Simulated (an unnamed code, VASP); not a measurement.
# CdTe: VASP beside the unnamed code

One calculation is typed for both programs; each brings its own data sets and cutoff. How far apart do they land? The cell is a member of a volume series, scaled by 1.015 from a relaxed one, so a pressure remains.

Program: the unnamed code. Level of theory: plane waves, with VASP 6.6.1 beside it; single point at HSE06. Results are calculated unless marked as measured.

### 1. Starting point

Symmetry: F-43m, No. 216, cubic system. The conventional cell has a = 6.598 Å, b = 6.598 Å, c = 6.598 Å, α = 90.00°, β = 90.00°, γ = 90.00°. Nearest to Te lie 4 Cd at 2.86 Å. Nearest to Cd lie 4 Te at 2.86 Å. Farther neighbours and most contacts between anions are not listed.

### 2. The unnamed code: single point, HSE06

The unnamed code runs on its default PAW (the set named soft_2) files.

With cell and atoms fixed, the geometry can't cause a difference; cores, projectors, grids and the points listed under the comparison can.

input.yaml reads:

```yaml
crystal:
  lattice:
    - [0.0, 3.29905557, 3.29905557]
    - [3.29905557, 0.0, 3.29905557]
    - [3.29905557, 3.29905557, 0.0]
  atoms:
    - { symbol: Te, position: [0.75, 0.75, 0.75] }
    - { symbol: Cd, position: [0.0, 0.0, 0.0] }
hamiltonian:
  xc: { exchange: pbe, correlation: pbe, exx: { coeff: 0.25, omega: 0.2 } }
  pseudopotentials: { kind: paw }
kpoints:
  mp_grid: { grid: [4, 4, 4] }
scf:
  occupations: { method: gaussian, width: 0.03 }
  n_extra_bands: 4
output:
  forces: true
  stress: true
  eigenvalues: true
```

Command:

```console
> dft run input.yaml --threads 4 --pin off --max-ram 9216MiB --backend cpu --events-out ev --progress --plain --runs-dir out
```

Numbers of over 12 decimals in the logs are rounded to 6 here.

Output:

```text
Warning: output.stress: scf.convergence.dr2_threshold = 1e-7 eV (the SCF's general default) is looser than the 2e-10 eV advised for a printed stress (1e-10 eV for each atom of the cell: 2). What an SCF threshold leaves in a stress goes as its square root, and in the free energy as the threshold itself, and one threshold admits the most on a small cell: [figures from the program's tests cut] Set scf.convergence.dr2_threshold to 2e-10 eV or tighter. The threshold is an SCF's pass mark: one that does not reach it within its budget of iterations ends unconverged, or closes short of it on a stop that the run arms, and scf.convergence.dr2_threshold's page says what that costs each kind of run
Warning: output.stress: scf.exx.energy_threshold = 1e-6 eV is looser than the 2e-8 eV advised for a stress under a hybrid functional (1e-8 eV for each atom of the cell: 2). Every SCF of the exchange loop can meet its threshold on dr2 while the loop round them stops early: no threshold on dr2 bounds what that leaves in the stress. Set scf.exx.energy_threshold to 2e-8 eV or tighter. The threshold is the loop's pass mark: a loop that does not reach it within its budget of cycles ends unconverged, and scf.exx.energy_threshold's page has the law
scf.n_extra_bands = 4 over 18 filled bands (N_el = 36.0): the run solves 22 bands
Engine: dft, aarch64-unknown-linux-gnu
Pseudopotentials: kind: paw
Pseudopotential: Te, paw, valence charge 16, recommended cutoff 420 eV (normal), Te.paw
Pseudopotential: Cd, paw, valence charge 20, recommended cutoff 420 eV (normal), Cd.paw
Functional definition: unnamed
  parameter a_1 = 0.25
  parameter omega_1 = 0.2/angstrom
  exchange = pbe_x + (-a_1)*pbe_x_sr(omega_1) + a_1*exact_x_sr(omega_1)
  correlation = pbe_c
Crystal: 2 atoms, lattice volume = 71.812 Å³
Basis set: ecut = 420 eV, 1411 PW (Γ), exchange–correlation on 64×64×64 points (8 copies of the dense FFT grid, shifted against one another)
Bands: 22, of which v1, the nominal top of the filled ones, is band 18 counted from 1 (17 counted from 0)
Symmetry: 24 space group operations
Space group: F-43m (ITA 216), of the structure as read, at distance tolerance 4.2e-5 Å
k-points: 8 of 64 (time reversal used)
Non-local potential: Te, projectors of the file, l = 0: 2, l = 1: 2, l = 2: 2, l = 3: 2
Non-local potential: Cd, projectors of the file, l = 0: 3, l = 1: 2, l = 2: 2, l = 3: 1
PAW form: soft (Blöchl's): semilocal exchange-correlation on the pseudo side does not see the compensation charge
PAW frozen core: Te, regenerated for the run's functional, and the local potential with it (the file was generated under x = pbe(κ = 0.804, μ = 0.219515), c = pbe(β = 0.066725))
PAW frozen core: Cd, regenerated for the run's functional, and the local potential with it (the file was generated under x = pbe(κ = 0.804, μ = 0.219515), c = pbe(β = 0.066725))
PAW one-centre angular grid: Te, 590 points (default); XC on 64 Gauss nodes
PAW one-centre angular grid: Cd, 590 points (default); XC on 64 Gauss nodes
Initial density: superposition of atomic densities (neutral atoms: chi_scale 0, normalization atom), corrected by the library's trained network
Initial wavefunctions: pseudopotential atomic-orbital guess
Functional: x = pbe(κ = 0.804, μ = 0.219515), c = pbe(β = 0.066725), warm-up for x = pbe(κ = 0.804, μ = 0.219515) + 0.25 (exact − pbe) at short range (hse, ω = 0.2 Å⁻¹), c = pbe(β = 0.066725)
SCF iter   1: F=—  HF=-15235.280837 eV  |F-HF|=—  |Δ(HF+E_count)|=         —  Δρ=9.61e-4  dr2=9.77e-4  ethr=1.77e-3  ⟨swp⟩=7.8  Hψ=741  notcnv=0
preconditioner: auto → none  [insulator: Δε(μ)=0.587 eV  Ē_g=11.148 eV  σ=0.030 eV  W_gap=1.00  n_scr=14 (ndim 8)  ℏωp=18.6 eV  f_vac=0.204  D(μ)=0.00/eV (n_scr^D=0)]
iter 2 solved again at ethr=3.57e-8 eV; its pass at ethr=2.71e-6 eV (dr2=1.29e-5 eV) is discarded
SCF iter   2: F=-15235.281153 eV  HF=-15235.281062 eV  |F-HF|=9.15e-5  |Δ(HF+E_count)|=   2.25e-4  Δρ=1.74e-4  dr2=1.31e-5  ethr=3.57e-8  ⟨swp⟩=3.0  Hψ=907  notcnv=0
SCF 1 stopped early in 2 iterations: F = -15235.281153 eV  dr2 = 1.31e-5
  greatest PAW one-centre occupation: 1.000 electrons in one spin orbital (limit 2), on the Cd atom at site 1 (counted from 0), in its partial waves of l = 0
Initial density: handed on by an earlier stage of this run
Initial wavefunctions: those handed on with the density
Functional: x = pbe(κ = 0.804, μ = 0.219515) + 0.25 (exact − pbe) at short range (hse, ω = 0.2 Å⁻¹), c = pbe(β = 0.066725)
Exchange kernel: α = 0.2500, screened, ω = 0.2000 Å⁻¹, Wigner–Seitz truncation, v(0) = 1122.1757 eV·Å³, q-mesh 4×4×4, nearest image of the exchange supercell L = 18.66 Å, pair-density grid 18×18×18, without the augmentation charges, whose exchange is taken in its separable form by FFT convolution over the k-point mesh (sized by the pseudopotential files, 27×27×27 at the most), smooth part of the exact exchange by density-matrix convolution
Frozen-core exchange: fock
SCF iter   1: F=—  HF=-15243.593235 eV  |F-HF|=—  |Δ(HF+E_count)|=         —  Δρ=5.56e-3  dr2=1.67e-2  ethr=3.64e-7  ⟨swp⟩=7.5  Hψ=841  notcnv=0
preconditioner: auto → none  [insulator: Δε(μ)=1.424 eV  Ē_g=12.996 eV  σ=0.030 eV  W_gap=1.00  n_scr=14 (ndim 8)  ℏωp=18.6 eV  f_vac=0.204  D(μ)=0.00/eV (n_scr^D=0)]
SCF iter   2: F=—  HF=-15243.589094 eV  |F-HF|=—  |Δ(HF+E_count)|=   4.14e-3  Δρ=1.98e-3  dr2=2.01e-3  ethr=3.64e-7  ⟨swp⟩=4.0  Hψ=604  notcnv=0
SCF iter   3: F=—  HF=-15243.596920 eV  |F-HF|=—  |Δ(HF+E_count)|=   7.83e-3  Δρ=1.41e-3  dr2=8.97e-4  ethr=3.64e-7  ⟨swp⟩=4.0  Hψ=590  notcnv=0
SCF iter   4: F=—  HF=-15243.596772 eV  |F-HF|=—  |Δ(HF+E_count)|=   1.48e-4  Δρ=3.54e-4  dr2=6.30e-5  ethr=3.64e-7  ⟨swp⟩=4.0  Hψ=445  notcnv=0
SCF iter   5: F=—  HF=-15243.596913 eV  |F-HF|=—  |Δ(HF+E_count)|=   1.41e-4  Δρ=1.26e-4  dr2=1.05e-5  ethr=1.29e-7  ⟨swp⟩=3.2  Hψ=390  notcnv=0
SCF iter   6: F=-15243.596910 eV  HF=-15243.596910 eV  |F-HF|=5.44e-8  |Δ(HF+E_count)|=   2.68e-6  Δρ=1.88e-5  dr2=1.29e-6  ethr=2.60e-8  ⟨swp⟩=3.0  Hψ=403  notcnv=0
SCF 2 stopped early in 6 iterations: F = -15243.596910 eV  dr2 = 1.29e-6
  greatest PAW one-centre occupation: 1.000 electrons in one spin orbital (limit 2), on the Cd atom at site 1 (counted from 0), in its partial waves of l = 1
hybrid outer 1: dexx = +9.217e-3 eV, tail = 7.17e-5 eV
Exchange kernel: α = 0.2500, screened, ω = 0.2000 Å⁻¹, Wigner–Seitz truncation, v(0) = 1122.1757 eV·Å³, q-mesh 4×4×4, nearest image of the exchange supercell L = 18.66 Å, pair-density grid 18×18×18, without the augmentation charges, whose exchange is taken in its separable form by FFT convolution over the k-point mesh (sized by the pseudopotential files, 27×27×27 at the most), smooth part of the exact exchange by density-matrix convolution
Frozen-core exchange: fock
SCF iter   1: F=—  HF=-15243.597044 eV  |F-HF|=—  |Δ(HF+E_count)|=         —  Δρ=4.54e-5  dr2=9.93e-7  ethr=9.96e-7  ⟨swp⟩=3.6  Hψ=384  notcnv=0
preconditioner: auto → none  [insulator: Δε(μ)=1.484 eV  Ē_g=12.946 eV  σ=0.030 eV  W_gap=1.00  n_scr=14 (ndim 8)  ℏωp=18.6 eV  f_vac=0.203  D(μ)=0.00/eV (n_scr^D=0)]
SCF iter   2: F=—  HF=-15243.597044 eV  |F-HF|=—  |Δ(HF+E_count)|=   5.60e-9  Δρ=1.94e-5  dr2=2.10e-7  ethr=2.65e-9  ⟨swp⟩=4.0  Hψ=494  notcnv=0
SCF iter   3: F=—  HF=-15243.597044 eV  |F-HF|=—  |Δ(HF+E_count)|=   5.33e-8  Δρ=4.77e-6  dr2=3.10e-8  ethr=4.70e-10  ⟨swp⟩=3.2  Hψ=403  notcnv=0
SCF iter   4: F=-15243.597044 eV  HF=-15243.597044 eV  |F-HF|=9.80e-9  |Δ(HF+E_count)|=   1.82e-7  Δρ=2.88e-6  dr2=1.18e-8  ethr=1.43e-11  ⟨swp⟩=4.1  Hψ=608  notcnv=0
SCF 3 converged in 4 iterations: F = -15243.597044 eV  dr2 = 1.18e-8
  Residual-converged pass: ⟨swp⟩=2.0  Hψ=251  notcnv=0  max |occ|·‖R‖ = 2.4e-6 eV (tolerance 2.4e-6 eV)  dr2=1.18e-8  dr2_onsite=8.71e-10  max |Δocc| = 5.6e-275
hybrid outer 2: dexx = +3.656e-7 eV, tail = 4.91e-8 eV, Δε = 2.35e-3 eV (about 1.07e-4 eV left of the loop's levels)
hybrid SCF converged: 2 outer / 10 inner (+2 warm-up), last move |dexx| = 3.66e-7 eV, tail = 4.91e-8 eV
Stability not checked: this state was not tested for a lower state beside it, because the functional holds exact exchange (a hybrid, or Hartree-Fock), whose exchange loop this test does not read (fock_operator; see scf.lower_state_search)
Free energy (F): -15243.597044 eV
Frozen-core exchange: fock
Harris-Foulkes:  -15243.597044 eV  (|F-HF|=9.80e-9)
Internal energy: -15243.597044 eV  (E = F + TS)
E sigma→0 (E₀):  -15243.597044 eV
Fermi energy:    6.985293 eV
--- Per-component energies (eV) ---
  E_band       = -901.451120
  E_kinetic    = 685.471331
  E_local      = -5539.093324  (includes V_loc(G=0)·N_el)
  E_nonlocal   = -277.111354
  E_hartree    = 2786.254109
  E_xc         = -240.376497
  E_vxc        = -258.308555  (∫ρ·V_xc dr)
  E_exx        = -133.972348  (= α·E_x^exact, valence–valence)
  E_paw        = -8681.990173  (= ΣΔE_a)
  E_vpaw       = -816.970078  (= ΣTr[D̂ρ^β])
  E_aug_tail   = -0.000185  (compensation charges beyond the density's cutoff)
  E_ewald      = -3841.996117
  E_core_change = -0.782487  (= ΣΔE_core)
  E_smearing   = -0.000000  (= −TS)
  E_closure    = -0.000000  (closes the sum)
  Σ components = -15243.597044   (vs F -15243.597044, Δ=0.00e0)
--- Forces (eV/Å), atoms counted from 1 ---
  atom   1  Te     0.00000000    -0.00000000     0.00000000
  atom   2  Cd    -0.00000000     0.00000000     0.00000000
  max |Σ_I F_I| component: 1.76e-16 eV/Å
--- Stress (GPa, compression-positive) ---
       -0.446062      -0.000000      -0.000000
       -0.000000      -0.446062       0.000000
       -0.000000       0.000000      -0.446062
  P = ⅓ Tr σ = -0.4461 GPa (-4.461 kbar)
--- Band table (eV; the first three rows and the last of 8) ---
  k-point 0: bands = [... 14 lower, -3.0311, 6.2429, 6.2429, 6.2429, 7.7270, 11.7527, 11.7527, 11.7527]
  k-point 1: bands = [... 14 lower, -3.0286, 3.5482, 5.8345, 5.8345, 8.9934, 12.3005, 12.3005, 12.3969]
  k-point 2: bands = [... 14 lower, -2.6154, 1.8241, 5.4949, 5.4949, 8.8471, 12.3247, 12.3247, 14.1406]
  k-point 7: bands = [... 14 lower, -2.3787, 2.0675, 3.9606, 4.1404, 11.3099, 11.6898, 12.6953, 13.4062]
```

Elapsed: 8.2 s, on 4 threads of Arm Neoverse V1, shared host; peak memory 0.93 GiB.

The column dr2 measures how far the density is from self-consistency, as an energy; F and HF (Harris–Foulkes) agree once it is small.

The run ends at a pressure of -0.45 GPa.

### 3. VASP: single point, HSE06

The same cell, functional, mesh and smearing now go to VASP, with its own data sets and cutoff.

Lines of VASP's logs that name or quote its potential files are left out.

The input asks for a relaxation, which ended at its first step since no free force or stress exceeded the threshold; so it serves as a single point.

INCAR reads:

```
SYSTEM = CdTe
PREC = Accurate
ENCUT = 450
EDIFF = 1E-06
NELM = 100
ISMEAR = 0
SIGMA = 0.03
LREAL = .FALSE.
ALGO = Normal
LHFCALC = .TRUE.
AEXX = 0.25
GGA = PE
HFSCREEN = 0.2
LASPH = .TRUE.
NBANDS = 15
PRECFOCK = Fast
LORBIT = 11
LWAVE = .FALSE.
LCHARG = .FALSE.
KPAR = 2
IBRION = 2
NSW = 30
ISIF = 4
EDIFFG = -0.01
```

POSCAR reads:

```
CdTe
1.0
    0.0000000000      3.2990555654      3.2990555654
    3.2990555654      0.0000000000      3.2990555654
    3.2990555654      3.2990555654      0.0000000000
Te Cd
1 1
Direct
    0.7500000000      0.7500000000      0.7500000000
    0.0000000000      0.0000000000      0.0000000000
```

KPOINTS reads:

```
Automatic mesh
0
Gamma
4 4 4
0 0 0
```

PAW data sets: Te and Cd (PBE family, release 64).

Command:

```console
> mpirun -np 2 vasp_std
```

Output:

```text
[banner, memory and clock lines left out]
running    2 mpi-ranks, on    1 nodes
 distrk:  each k-point on    1 cores,    2 groups
 distr:  one band on    1 cores,    1 groups

 POSCAR found type information on POSCAR TeCd
 POSCAR found :  2 types and       2 ions
 LDA part: xc-table for (Slater+PW92), standard interpolation
 found WAVECAR, reading the header
 POSCAR, INCAR and KPOINTS ok, starting setup
 FFT: planning ... GRIDC
 FFT: planning ... GRID_SOFT
 FFT: planning ... GRID
 reading WAVECAR
 the WAVECAR file was read successfully
 initial charge from wavefunction
 entering main loop
       N       E                     dE             d eps       ncg     rms          rms(c)
DAV:   1    -0.600964804074E+01   -0.60096E+01   -0.13482E+00   240   0.973E+00    0.942E+00
DAV:   2    -0.601401429050E+01   -0.43662E-02   -0.71508E-02   268   0.317E+00    0.621E+00
DAV:   3    -0.601156434140E+01    0.24499E-02   -0.72089E-03   290   0.993E-01    0.382E+00
DAV:   4    -0.601102920169E+01    0.53514E-03   -0.87983E-04   261   0.271E-01    0.229E+00
DAV:   5    -0.601092384545E+01    0.10536E-03   -0.18851E-04   268   0.996E-02    0.139E+00
DAV:   6    -0.601090710135E+01    0.16744E-04   -0.33898E-05   261   0.439E-02    0.841E-01
DAV:   7    -0.601090382906E+01    0.32723E-05   -0.43829E-06   261   0.177E-02    0.503E-01
DAV:   8    -0.601090406151E+01   -0.23246E-06   -0.16195E-06   245   0.102E-02
   1 F= -.60109041E+01 E0= -.60109041E+01  d E =-.601090E+01
 curvature:   0.00 expect dE= 0.000E+00 dE for cont linesearch  0.000E+00
 trial: gam= 0.00000 g(F)=  0.414E-43 g(S)=  0.318E-33 ort = 0.000E+00 (trialstep = 0.100E+01)
 search vector abs. value=  0.100E-09
 reached required accuracy - stopping structural energy minimisation
```

OUTCAR, selected parts (step 3):

```text
ion  position               nearest neighbor table
   1  0.750  0.750  0.750-   2 2.86   2 2.86   2 2.86   2 2.86
   2  0.000  0.000  0.000-   1 2.86   1 2.86   1 2.86   1 2.86

  LATTYP: Found a face centered cubic cell.
 ALAT       =     6.5981111308

 Subroutine GETGRP returns: Found 24 space group operations
 (whereof 24 operations were pure point group operations)

The static configuration has the point symmetry T_d .

 Found      8 irreducible k-points:

   k-points           NKPTS =      8   k-points in BZ     NKDIM =     64   number of bands    NBANDS=     15

   dimension x,y,z NGX =    32 NGY =   32 NGZ =   32
   dimension x,y,z NGXF=    64 NGYF=   64 NGZF=   64

   ENCUT  =  450.0 eV  33.07 Ry    5.75 a.u.   8.07  8.07  8.07*2*pi/ulx,y,z

   NELECT =      18.0000    total number of electrons

 k-points in reciprocal lattice and weights: Automatic mesh
   0.00000000  0.00000000  0.00000000       0.016
   0.25000000  0.00000000  0.00000000       0.125
   0.50000000  0.00000000  0.00000000       0.062
   0.25000000  0.25000000  0.00000000       0.094
   0.50000000  0.25000000  0.00000000       0.375
  -0.25000000  0.25000000  0.00000000       0.188
   0.50000000  0.50000000  0.00000000       0.047
  -0.25000000  0.50000000  0.25000000       0.094

  exchange ACFDT corr.  =         0.00000000  see jH, gK, PRB 81, 115126

 average (electrostatic) potential at core
       1 -87.8138       2 -33.0095

 E-fermi :   1.5042

 k-point     1 :       0.0000    0.0000    0.0000
  band No.  band energies     occupation
    ...
      5      -7.8586      2.00000
      6      -7.8586      2.00000
      7       1.3709      2.00000
      8       1.3709      2.00000
      9       1.3709      2.00000
     10       2.7740      0.00000
     11       6.8857      0.00000
     12       6.8857      0.00000
     13       6.8857      0.00000
     14       9.7924      0.00000
    ...

 k-point     2 :       0.2500    0.0000    0.0000
  band No.  band energies     occupation
    ...
      5      -7.8593      2.00000
      6      -7.8593      2.00000
      7      -1.3364      2.00000
      8       0.9622      2.00000
      9       0.9622      2.00000
     10       4.0798      0.00000
     11       7.4323      0.00000
     12       7.4323      0.00000
     13       7.5279      0.00000
     14      10.6067      0.00000
    ...

 k-point     3 :       0.5000    0.0000    0.0000
  band No.  band energies     occupation
    ...
      5      -7.8526      2.00000
      6      -7.4534      2.00000
      7      -3.0518      2.00000
      8       0.6222      2.00000
      9       0.6222      2.00000
     10       3.9436      0.00000
     11       7.4535      0.00000
     12       7.4535      0.00000
     13       9.3064      0.00000
     14      10.9192      0.00000
    ...

  Total       -0.2566905     -0.2566905     -0.2566905     -0.0000000      0.0000000     -0.0000000
  in kB       -5.7269257     -5.7269257     -5.7269257     -0.0000000      0.0000000     -0.0000000
  external PRESSURE =      -5.7269257 kB  Pullay stress =       0.0000000 kB

  energy-cutoff  :      450.00
  volume of cell :       71.81
      direct lattice vectors                 reciprocal lattice vectors
     0.000000000  3.299055565  3.299055565    -0.151558526  0.151558526  0.151558526
     3.299055565  0.000000000  3.299055565     0.151558526 -0.151558526  0.151558526
     3.299055565  3.299055565  0.000000000     0.151558526  0.151558526 -0.151558526

 POSITION                                       TOTAL-FORCE (eV/Angst)
 -----------------------------------------------------------------------------------
      4.94858      4.94858      4.94858         0.000000      0.000000      0.000000
      0.00000      0.00000      0.00000        -0.000000     -0.000000     -0.000000
 -----------------------------------------------------------------------------------
    total drift:                               -0.000014     -0.000013     -0.000010

  FREE ENERGIE OF THE ION-ELECTRON SYSTEM (eV)
  ---------------------------------------------------
  free  energy   TOTEN  =        -6.0109040615 eV

  energy  without entropy=       -6.0109040615  energy(sigma->0) =       -6.01090406

 reached required accuracy - stopping structural energy minimisation

 total charge
# of ion       s       p       d       tot
------------------------------------------
    1        1.306   2.214   0.017   3.537
    2        0.427   0.285   9.577  10.288
--------------------------------------------------
tot          1.733   2.499   9.594  13.825

[... 3 further parts left out ...]
```

The k-mesh is coarse for exact exchange; levels may shift by about 0.1 eV on a finer one.

### 4. Differences

Known differences besides the PAW data sets themselves: exact exchange at q = 0 is treated differently, which shows on coarse meshes; VASP keeps PBE cores, the unnamed code makes them for the functional; the data sets hold 36 valence electrons in the unnamed code (default PAW (the set named soft_2) files) and 18 in VASP; the cutoff is 420 eV in the unnamed code and 450 eV in VASP; VASP takes a coarser grid for exact exchange (PRECFOCK = Fast). Total energies have different zeros and are not compared.

Compared:

```
              quantity  unnamed  VASP  difference
        pressure (GPa)   -0.45  -0.57       +0.13
gap on the k mesh (eV)   1.484  1.403      +0.081
```

The unnamed code's pressure holds a Pulay correction of 0.09 GPa; VASP's holds none.

### 5. What moves the difference

The difference is large enough to ask for its cause, so further runs change the set-up of one program at a time, as the table lists.

```
                                        run  difference in gap on the k mesh (eV)
                                   as above                                 0.081
         cores kept as stored, as VASP does                                 0.081
   unnamed's larger PAW set (cutoff 620 eV)                                 0.074
norm-conserving potentials (cutoff 1120 eV)                                  0.11
```

Wall times of the further runs, in the table's order: the unnamed code 7.7 s, the unnamed code 21 s and the unnamed code 40 s, on 4 threads of Arm Neoverse V1, shared host.

### 6. Results

- difference in gap on the k mesh (single point, HSE06, volume scaled by 1.015): 0.081 eV

In words: The difference in gap on the k mesh is 0.081 eV (single point, HSE06), at about the 0.08 eV picked in this series as the mark of a large difference. For single point, HSE06: no further run halves the difference in gap on the k mesh; only the unnamed code's side was varied. How closely two codes agree says nothing of how well the functional describes the real material.

[Lines on the potential files, build, host, timing and source positions are cut from VASP's logs without a mark.]

[Logs are printed without paths, hosts, clocks, repeated set-up lines and the standing remarks that a program may print on its own settings, such as how far it seeks lower states.]

[Hosts, paths, dates, database ids (printed as entryN), source tags and the programs' standing remarks are cut or masked in the printed files.]
